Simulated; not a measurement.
**TiO2 (Anatase): excitons against the k mesh**

Aim: see how the lowest exciton of TiO2 (Anatase) moves with the mesh, and the price.

Program: an electronic-structure code. Level of theory: Bethe-Salpeter equation with static RPA screening on PBE, plane waves, PAW. Results are calculated unless marked as measured.

## 1. Set-up

The structure is tetragonal, space group I4_1/amd (No. 141). The conventional cell has a = 3.784 Å, b = 3.784 Å, c = 9.515 Å, α = 90.00°, β = 90.00°, γ = 90.00°. Ti has 6 O at 1.93 to 1.98 Å nearest. Nearest to O lie 3 Ti at 1.93 to 1.98 Å. Farther neighbours and most contacts between anions are not listed.

The cell and positions come from the Crystallography Open Database and are kept as given unless a step says otherwise. The default PAW set here is soft_2. Its files were made with PBE.

The rigid shift of the empty bands comes from a G0W0 run on this crystal that is not shown here.

## 2. 4×4×4 mesh, bands v12 to c6, scissors 1.481 eV, screening to 150 eV, broadening 0.15 eV

Light makes an electron and a hole together. The Bethe-Salpeter equation adds their screened attraction and their exchange, in a window of bands around the gap. The screening is rebuilt for this mesh, statically, with 110 empty bands and 150 eV, which need not match the G0W0 run that gave the shift.

input.yaml

```yaml
crystal:
  lattice:
    - [-1.8921, 1.8921, 4.7573]
    - [1.8921, -1.8921, 4.7573]
    - [1.8921, 1.8921, -4.7573]
  atoms:
    - { symbol: Ti, position: [0.0, 0.0, 0.0] }
    - { symbol: Ti, position: [0.75, 0.25, 0.5] }
    - { symbol: O, position: [0.2081, 0.2081, 0.0] }
    - { symbol: O, position: [0.9581, 0.4581, 0.5] }
    - { symbol: O, position: [0.5419, 0.0419, 0.5] }
    - { symbol: O, position: [0.7919, 0.7919, 0.0] }
kpoints:
  mp_grid: { grid: [4, 4, 4] }
hamiltonian:
  xc: pbe
scf:
  occupations: { method: fixed }
gw:
  n_empty_bands: 110
  ecut_chi: 150
  qp_bands: [v1, c1]
  qp_kpoints: []
  bse:
    transition_bands: [v12, c6]
    qp_source: scissors
    spin: singlet
    broadening: 0.15
    e_max: 10
    de: 0.1
    n_excitons: 12
    scissors: 1.481
```

Run with:

```sh
$ dft run input.yaml --threads 2 --pin off --max-ram 92160MiB --backend cuda --events-out ev --progress --plain --runs-dir out --devices 1 --max-vram 13GiB  # rebuilt from the run's record
```

Numbers of over 12 decimals in the logs are rounded to 6 here.

Log:

```text
GPUs: using 1 of 1 available (devices: 1).
Engine: dft, x86_64-unknown-linux-gnu
Pseudopotentials: kind: paw
Pseudopotential: Ti, paw, valence charge 12, recommended cutoff 420 eV (normal), Ti.paw
Pseudopotential: O, paw, valence charge 6, recommended cutoff 420 eV (normal), O.paw
Functional definition: PBE
  parameter kappa = 0.804
  parameter beta = 0.066725
  exchange = pbe_x(kappa = kappa, mu = beta*pi^2/3)
  correlation = pbe_c(beta = beta)
device memory: the entry about to start is reckoned to put 1.0 GiB on a device that reports 66.3 GiB free (of which the cap on the GPU budget leaves the run 13.0 GiB)
GPU FFT provider: cuFFT
GPU libraries: cuBLAS 13.8.2, cuFFT 12.4.0, cuSOLVER 12.3.4
Crystal: 6 atoms, lattice volume = 68.125 Å³
Basis set: ecut = 420 eV, 1315 PW (Γ)
Bands: 30, of which v1, the nominal top of the filled ones, is band 24 counted from 1 (23 counted from 0)
Symmetry: 16 space group operations
Space group: I41/amd (ITA 141), of the structure as read, at distance tolerance 4.1e-5 Å
k-points: 13 of 64
Non-local potential: Ti, projectors of the file, l = 0: 3, l = 1: 2, l = 2: 3, l = 3: 1
Non-local potential: O, projectors of the file, l = 0: 2, l = 1: 2, l = 2: 1
PAW form: soft (Blöchl's): semilocal exchange-correlation on the pseudo side does not see the compensation charge
PAW one-centre angular grid: Ti, 590 points (default); XC on 64 Gauss nodes
PAW one-centre angular grid: O, 110 points (default); XC on 64 Gauss nodes
Initial density: superposition of atomic densities (neutral atoms: chi_scale 0, normalization atom), corrected by the library's trained network
Initial wavefunctions: pseudopotential atomic-orbital guess
GPU buffer pool allocated for 64000 grid points (all kernels)
GPU transforms: local potential and band sums: pruned to the plane-wave sphere, on 40×40×40
Functional: x = pbe(κ = 0.804, μ = 0.219515), c = pbe(β = 0.066725)
SCF iter   1: F=—  HF=-7277.463842 eV  |F-HF|=—  |Δ(HF+E_count)|=         —  Δρ=3.53e-3  dr2=3.57e-3  ethr=1.77e-3  ⟨swp⟩=4.1  Hψ=1480  notcnv=0  defer=31
preconditioner: auto → none  [insulator: Δε(μ)=2.183 eV  Ē_g=9.673 eV  n_scr=14 (ndim 8)  ℏωp=25.4 eV  f_vac=0.102  ε∞_Penn≈7.9]
SCF iter   2: F=—  HF=-7277.465618 eV  |F-HF|=—  |Δ(HF+E_count)|=   1.78e-3  Δρ=2.88e-3  dr2=4.43e-3  ethr=7.43e-6  ⟨swp⟩=2.8  Hψ=806  notcnv=0  defer=52
SCF iter   3: F=—  HF=-7277.465274 eV  |F-HF|=—  |Δ(HF+E_count)|=   3.44e-4  Δρ=1.44e-3  dr2=9.17e-4  ethr=7.43e-6  ⟨swp⟩=2.0  Hψ=596  notcnv=0  defer=51
SCF iter   4: F=—  HF=-7277.465427 eV  |F-HF|=—  |Δ(HF+E_count)|=   1.53e-4  Δρ=5.03e-4  dr2=1.00e-4  ethr=1.91e-6  ⟨swp⟩=2.0  Hψ=535  notcnv=0  defer=52
SCF iter   5: F=—  HF=-7277.465464 eV  |F-HF|=—  |Δ(HF+E_count)|=   3.72e-5  Δρ=8.47e-5  dr2=2.50e-6  ethr=2.09e-7  ⟨swp⟩=2.0  Hψ=485  notcnv=0  defer=28
SCF iter   6: F=-7277.465466 eV  HF=-7277.465466 eV  |F-HF|=8.64e-9  |Δ(HF+E_count)|=   1.97e-6  Δρ=7.18e-6  dr2=1.74e-8  ethr=2.08e-10  ⟨swp⟩=7.4  Hψ=1594  notcnv=0
SCF 1 converged in 6 iterations: F = -7277.465466 eV  dr2 = 1.74e-8
[...]
device memory: the entry about to start is reckoned to put 1.2 GiB on a device that reports 66.2 GiB free (of which the cap on the GPU budget leaves the run 13.0 GiB)
NSCF: frozen V_eff on 13 k-points, pencils in batches of 32, up to order 120
[...]
device memory: the entry about to start is reckoned to put 2.6 GiB on a device that reports 66.2 GiB free (of which the cap on the GPU budget leaves the run 13.0 GiB)
NSCF: frozen V_eff on 13 k-points
G₀W₀ screening: q 1/13
[... further progress lines ...]
BSE kernel: spin channel 1/1
BSE solve: spin channel 1/1
device memory: the entry about to start is reckoned to put 0.6 GiB on a device that reports 61.3 GiB free (of which the cap on the GPU budget leaves the run 13.0 GiB)
NSCF: frozen V_eff on 1 k-points
device memory: the entry about to start is reckoned to put 0.6 GiB on a device that reports 60.8 GiB free (of which the cap on the GPU budget leaves the run 13.0 GiB)
NSCF: frozen V_eff on 1 k-points
SCF converged after 6 iterations
Free energy (F): -7277.465466 eV
Harris-Foulkes:  -7277.465466 eV  (|F-HF|=8.64e-9)
Internal energy: -7277.465466 eV  (E = F + TS)
E sigma→0 (E₀):  -7277.465466 eV
Fermi energy:    7.291448 eV
--- Per-component energies (eV) ---
  E_band       = -455.199352
  E_kinetic    = 1248.492775
  E_local      = -3570.341863  (includes V_loc(G=0)·N_el)
  E_nonlocal   = 196.562815
  E_hartree    = 1385.283654
  E_xc         = -492.962640
  E_vxc        = -624.305666  (∫ρ·V_xc dr)
  E_paw        = -2722.314715  (= ΣΔE_a)
  E_vpaw       = -476.189999  (= ΣTr[D̂ρ^β])
  E_aug_tail   = 0.010059  (compensation charges beyond the density's cutoff)
  E_ewald      = -3322.195552
  E_smearing   = -0.000000  (= −TS)
  E_closure    = -0.000000  (closes the sum)
  Σ components = -7277.465466   (vs F -7277.465466, Δ=0.00e0)
--- Band table (eV; the first three rows and the last of 13) ---
  k-point 0: bands = [... 20 lower, 6.5775, 6.5775, 6.8616, 6.8616, 9.4554, 10.1960, 11.3374, 11.3374, ... 2 higher]
  k-point 1: bands = [... 20 lower, 5.4967, 6.3724, 6.7353, 7.0836, 10.3239, 10.4748, 10.8540, 11.0804, ... 2 higher]
  k-point 2: bands = [... 20 lower, 5.2728, 5.2728, 7.2914, 7.2914, 10.6926, 10.6926, 11.1662, 11.1662, ... 2 higher]
  k-point 12: bands = [... 20 lower, 6.0745, 6.0745, 7.2109, 7.2109, 9.8128, 9.8128, 11.1172, 11.1172, ... 2 higher]
--- G₀W₀: static screening alone, 64 q-points, 110 empty bands' worth ---
  eigenvalues of the whole cell's RPA ε∞ on this k-mesh (on a slab, of 1 + 4πα/V) = 6.0112, 6.7901, 6.7901; static W/v taken at q = 0 is 0.151453
  bands read: the sum over 134 bands ends inside a degenerate multiplet in 1 slot, whose members it reads at an even weight; the widest, k=8: bands 134 to 135 (counted from 1) at 1/2 each
  no quasiparticle row is asked (gw.qp_kpoints: []): no self-energy is formed
--- BSE, the full Hamiltonian: transition bands 13..30 (1-based), QP source scissors Δ = 1.4810 eV, η = 0.1500 eV ---
  direct gap over the transition bands E_g = 3.9407 eV
  independent-particle ε₂ (isotropic): the first peak in photon energy that reaches 0.5 of the largest value on the photon grid stands at 5.0000 eV
  singlet: D = 4608 transitions (at most N_k N_v N_c = 64·12·6), matrices of 21.27 MB by symmetry, their asymmetry as assembled 6.76e-13
    solver: dense (4608 poles)
    ε₂ (isotropic): the first peak in photon energy that reaches 0.5 of the largest value on the photon grid stands at 4.2000 eV
    lowest excitons Ω (binding E_g − Ω): Ω1 = 3.5184 eV (0.4223 eV) Ω2 = 3.5184 eV (0.4223 eV) Ω3 = 3.5590 eV (0.3817 eV)
```

Elapsed: 8.6 s, on 1 × NVIDIA H100 80GB HBM3 (shared by 6 runs) with 2 threads of AMD EPYC 7R13 (Zen 3), shared host; peak memory 1.4 GiB.

Numbers from this step:

- RPA ε∞ on this mesh (eigenvalues): 6.011, 6.790, 6.790
- lowest singlet exciton: 3.518 eV
- binding of the lowest state below the direct gap: 0.4223 eV
- first strong exciton (over a fiftieth of the strongest listed): 3.518 eV
- direct gap of the transition levels: 3.941 eV
- transitions in the window: 4608

The binding is 1.1 times the screened Coulomb term of one mesh cell (0.38 eV), so it is not shown settled.

The lowest singlet stands at 3.518 eV, 0.422 eV under the least direct gap on its mesh.

The ε₂ has structure finer than the step of the table below, so its rows give means over 0.5 eV, whole bins alone (the curve runs from 0 to 10 eV). Peaks (eV: height): BSE xx=yy 3.50: 8.05, 4.50: 13.4; BSE zz 4.20: 16.6; no interaction, no local fields xx=yy 4.00: 4.48, 5.70: 10.1, 9.30: 2.87; no interaction, no local fields zz 4.90: 9.34, 5.70: 9.47.

Lorentzian half-width 0.15 eV; transition window only. Limits: finite bands, cutoff and mesh; exciton not shown settled in the k mesh. Table of ε₂ by photon energy; means over each step:

```csv
photon energy (eV),BSE xx=yy,BSE zz,"no interaction, no local fields xx=yy","no interaction, no local fields zz"
0.5,0.0262,0.0183,0.0151,0.0104
1.0,0.0572,0.0396,0.0320,0.0219
1.5,0.101,0.0681,0.0535,0.0358
2.0,0.174,0.112,0.0842,0.0546
2.5,0.339,0.193,0.136,0.0826
3.0,1.06,0.383,0.248,0.130
3.5,5.41,1.12,0.753,0.226
4.0,4.79,8.64,3.37,0.503
4.5,11.2,8.73,2.53,2.59
5.0,8.25,5.92,6.66,7.19
5.5,6.15,3.10,9.50,6.86
6.0,5.61,2.53,7.61,6.30
6.5,3.70,2.46,6.84,3.70
7.0,2.07,1.49,5.25,3.85
7.5,1.61,1.72,3.32,3.24
8.0,1.90,2.41,2.09,1.66
8.5,1.52,1.61,1.78,2.19
9.0,0.531,0.725,2.31,2.24
9.5,0.240,0.553,2.13,1.44
```

## 3. 6×6×6 mesh, bands v6 to c6, scissors 1.481 eV, screening to 150 eV, broadening 0.15 eV

input.yaml, as its differences from that of step 2:

```diff
@@ -13,3 +13,3 @@
 kpoints:
-  mp_grid: { grid: [4, 4, 4] }
+  mp_grid: { grid: [6, 6, 6] }
 hamiltonian:
@@ -24,5 +24,5 @@
   bse:
-    transition_bands: [v12, c6]
+    transition_bands: [v6, c6]
     qp_source: scissors
-    spin: singlet
+    spin: both
     broadening: 0.15
```

Log:

```text
GPUs: using 1 of 1 available (devices: 1).
[...]
GPU FFT provider: cuFFT
GPU libraries: cuBLAS 13.8.2, cuFFT 12.4.0, cuSOLVER 12.3.4
Crystal: 6 atoms, lattice volume = 68.125 Å³
Basis set: ecut = 420 eV, 1315 PW (Γ)
Bands: 30, of which v1, the nominal top of the filled ones, is band 24 counted from 1 (23 counted from 0)
[... 1 set-up line left out ...]
[...]
k-points: 30 of 216
[...]
GPU buffer pool allocated for 64000 grid points (all kernels)
[...]
SCF iter   1: F=—  HF=-7277.469444 eV  |F-HF|=—  |Δ(HF+E_count)|=         —  Δρ=3.44e-3  dr2=3.18e-3  ethr=1.77e-3  ⟨swp⟩=4.1  Hψ=3412  notcnv=0  defer=78
[...]
SCF iter   6: F=-7277.471112 eV  HF=-7277.471112 eV  |F-HF|=4.60e-9  |Δ(HF+E_count)|=   2.67e-6  Δρ=1.17e-5  dr2=5.25e-8  ethr=2.08e-10  ⟨swp⟩=7.8  Hψ=3764  notcnv=0
SCF 1 converged in 6 iterations: F = -7277.471112 eV  dr2 = 5.25e-8
[...]
Fermi energy:    7.290149 eV
[...]
--- Band table (eV; the first three rows and the last of 30) ---
  k-point 0: bands = [... 20 lower, 6.5768, 6.5768, 6.8603, 6.8603, 9.4571, 10.1979, 11.3381, 11.3381, ... 2 higher]
  k-point 1: bands = [... 20 lower, 5.9961, 6.1682, 6.6813, 7.0711, 10.2981, 10.3998, 10.5942, 11.0350, ... 2 higher]
  k-point 2: bands = [... 20 lower, 5.2662, 6.3837, 6.7441, 7.2230, 10.4095, 10.6690, 10.8331, 11.1645, ... 2 higher]
  k-point 29: bands = [... 20 lower, 6.0736, 6.0736, 7.2097, 7.2097, 9.8146, 9.8146, 11.1183, 11.1183, ... 2 higher]
--- G₀W₀: static screening alone, 216 q-points, 110 empty bands' worth ---
[...]
no quasiparticle row is asked (gw.qp_kpoints: []): no self-energy is formed
[...]
direct gap over the transition bands E_g = 3.9543 eV
[...]
solver: dense (7776 poles)
[...]
triplet (exchange-off; dark — its exciton energies are the physical product): D = 7776 transitions (at most N_k N_v N_c = 216·6·6), matrices of 60.49 MB by symmetry, their asymmetry as assembled 2.17e-13
    solver: dense (7776 poles)
[...]
[key lines of the parts left out:]
SCF converged after 6 iterations
Free energy (F): -7277.471112 eV
```

Run time: 48 s. Hardware: 1 × NVIDIA H100 80GB HBM3 (shared by 6 runs) with 2 threads; peak memory 2 GiB; 77 s of CPU time.

Numbers from this step:

```
RPA ε∞ on this mesh (eigenvalues)                              : 6.002, 6.555, 6.555
lowest singlet exciton                                         : 3.631 eV
binding of the lowest state below the direct gap               : 0.3228 eV
first strong exciton (over a fiftieth of the strongest listed) : 3.631 eV
direct gap of the transition levels                            : 3.954 eV
transitions in the window                                      : 7776
lowest triplet exciton                                         : 3.624 eV
triplet binding                                                : 0.3303 eV
```

The binding is 1.2 times the screened Coulomb term of one mesh cell (0.26 eV), so it is not shown settled.

The lowest singlet stands at 3.631 eV, 0.323 eV under the least direct gap on its mesh; the first exciton run gave 3.518 eV and 0.422 eV.

## 4. 8×8×8 mesh, bands v5 to c5, scissors 1.481 eV, screening to 150 eV, broadening 0.15 eV

The wider an exciton spreads, the denser the mesh its binding needs; here is another one.

input.yaml, as its differences from that of step 3:

```diff
@@ -13,3 +13,3 @@
 kpoints:
-  mp_grid: { grid: [6, 6, 6] }
+  mp_grid: { grid: [8, 8, 8] }
 hamiltonian:
@@ -24,5 +24,5 @@
   bse:
-    transition_bands: [v6, c6]
+    transition_bands: [v5, c5]
     qp_source: scissors
-    spin: both
+    spin: singlet
     broadening: 0.15
```

Log:

```text
GPUs: using 1 of 1 available (devices: 1).
[...]
GPU FFT provider: cuFFT
GPU libraries: cuBLAS 13.8.2, cuFFT 12.4.0, cuSOLVER 12.3.4
Crystal: 6 atoms, lattice volume = 68.125 Å³
Basis set: ecut = 420 eV, 1315 PW (Γ)
Bands: 30, of which v1, the nominal top of the filled ones, is band 24 counted from 1 (23 counted from 0)
[... 1 set-up line left out ...]
[...]
k-points: 59 of 512
[...]
k-point 58: bands = [... 20 lower, 6.0736, 6.0736, 7.2097, 7.2097, 9.8146, 9.8146, 11.1183, 11.1183, ... 2 higher]
--- G₀W₀: static screening alone, 512 q-points, 110 empty bands' worth ---
[...]
no quasiparticle row is asked (gw.qp_kpoints: []): no self-energy is formed
[...]
direct gap over the transition bands E_g = 3.9437 eV
[...]
solver: dense (13066 poles)
[...]
[key lines of the parts left out:]
SCF converged after 6 iterations
Free energy (F): -7277.470919 eV
Fermi energy:    7.292447 eV
```

Run time: 99 s. Hardware: 1 × NVIDIA H100 80GB HBM3 (shared by 6 runs) with 2 threads; peak memory 3.3 GiB.

This step gave:

```
RPA ε∞ on this mesh (eigenvalues)                              : 6.003, 6.553, 6.553
lowest singlet exciton                                         : 3.688 eV
binding of the lowest state below the direct gap               : 0.2559 eV
first strong exciton (over a fiftieth of the strongest listed) : 3.688 eV
direct gap of the transition levels                            : 3.944 eV
transitions in the window                                      : 13066
```

The binding is 1.3 times the screened Coulomb term of one mesh cell (0.20 eV), so it is not shown settled.

The lowest singlet stands at 3.688 eV, 0.256 eV under the least direct gap on its mesh; the first exciton run gave 3.518 eV and 0.422 eV.

The ε₂ has structure finer than the step of the table below, so its rows give means over 0.5 eV, whole bins alone (the curve runs from 0 to 10 eV). Peaks (eV: height): BSE xx=yy 4.60: 10.6; BSE zz 4.20: 15.3; no interaction, no local fields xx=yy 5.30: 8.90; no interaction, no local fields zz 4.90: 7.79, 5.70: 8.05.

Lorentzian half-width 0.15 eV; transition window only. Limits: finite bands, cutoff and mesh; exciton not shown settled in the k mesh. ε₂ against photon energy; means over each step:

```csv
photon energy (eV),BSE xx=yy,BSE zz,"no interaction, no local fields xx=yy","no interaction, no local fields zz"
0.5,0.0190,0.0152,0.0116,0.00899
1.0,0.0412,0.0329,0.0247,0.0190
1.5,0.0718,0.0567,0.0410,0.0313
2.0,0.121,0.0938,0.0639,0.0481
2.5,0.220,0.162,0.101,0.0735
3.0,0.515,0.320,0.172,0.117
3.5,2.86,0.908,0.396,0.207
4.0,5.94,7.08,1.52,0.472
4.5,8.90,8.24,3.56,2.43
5.0,6.64,5.58,6.48,6.96
5.5,5.06,2.85,8.70,7.08
6.0,3.20,1.65,6.99,6.10
6.5,1.73,1.11,4.71,3.21
7.0,0.664,0.477,2.59,1.72
7.5,0.297,0.293,0.921,0.560
8.0,0.147,0.198,0.359,0.271
8.5,0.0831,0.0849,0.162,0.122
9.0,0.0571,0.0547,0.0965,0.0808
9.5,0.0422,0.0348,0.0665,0.0543
```

## 5. Side by side

Times are wall times on 1 × NVIDIA H100 80GB HBM3 (shared by 6 runs) with 2 threads of AMD EPYC 7R13 (Zen 3), shared host, good to a factor of about two.

```csv
mesh,window,start,shift (eV),cutoff (eV),matrix size,direct gap (eV),lowest singlet (eV),binding (eV),mesh cell's term (eV),time
4×4×4,v12–c6,PBE,1.481,150,4608,3.941,3.518,0.422,0.384,8.6 s
6×6×6,v6–c6,PBE,1.481,150,7776,3.954,3.631,0.323,0.262,48 s
8×8×8,v5–c5,PBE,1.481,150,13066,3.944,3.688,0.256,0.197,99 s
```

## 6. Outcome

```json
{
 "4×4×4": "lowest singlet 3.518 eV, binding 0.422 eV",
 "6×6×6": "lowest singlet 3.631 eV, binding 0.323 eV",
 "8×8×8": "lowest singlet 3.688 eV, binding 0.256 eV"
}
```

From 4×4×4 to 8×8×8 the binding goes from 0.422 eV to 0.256 eV, for 12 times the time. The last step moves it by −0.067 eV, so it is not yet converged. The band window was narrowed on the denser meshes to hold the matrix down, which also moves the result a little. Binding against the mesh cell's term falls near a line of slope 0.88. While the binding follows that term, no limit can be read from the line. One cell of this mesh carries a screened Coulomb term of about 0.20 eV (Madelung constant of a cube times e² over ε∞ and the supercell's size, a rough estimate for this lattice), and the binding is 1.3 times that, so this mesh alone does not show it settled. The window of bands is narrow; wider windows bind more. These are zero-momentum states under the direct gap; where the gap is indirect they can lie above it.

[Paths, hosts, dates, memory and timing lines, banners, echoed tables and standing remarks are left out of the program output.]

[Logs are printed without paths, hosts, clocks, repeated set-up lines and the standing remarks that a program may print on its own settings, such as how far it seeks lower states.]

[Runs of the session that timed out or met a known fault of the program may be left out.]

[Cells called generated may have been cut or substituted from an entry of the Crystallography Open Database or the Materials Project.]

[Hosts, paths, dates, database ids (printed as entryN), source tags and the programs' standing remarks are cut or masked in the printed files.]
